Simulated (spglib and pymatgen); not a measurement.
**CaSiPt in Pnma**

Space group Pnma (No. 62); a = 7.1741 Å, b = 4.3725 Å, c = 7.2600 Å, α = β = γ = 90.00°

```tsv
atom	site	symmetry	x	y	z
Ca	4c	.m.	0.0057	0.7500	0.3110
Si	4c	.m.	0.3261	0.2500	0.4181
Pt	4c	.m.	0.1907	0.2500	0.0970
```

Generate every atomic position in the conventional cell.

12 atoms, in fractional coordinates:

```
atom       x       y       z
----  ------  ------  ------
Ca    0.0057  0.7500  0.3110
Ca    0.4943  0.2500  0.8110
Ca    0.5057  0.7500  0.1890
Ca    0.9943  0.2500  0.6890
Si    0.1739  0.7500  0.9181
Si    0.3261  0.2500  0.4181
Si    0.6739  0.7500  0.5819
Si    0.8261  0.2500  0.0819
Pt    0.1907  0.2500  0.0970
Pt    0.3093  0.7500  0.5970
Pt    0.6907  0.2500  0.4030
Pt    0.8093  0.7500  0.9030
```

The structure is the DFT-relaxed one (GGA, GGA+U or r2SCAN) of Materials Project entry mp-8983. (spglib and pymatgen; tolerance 0.01 Å.)
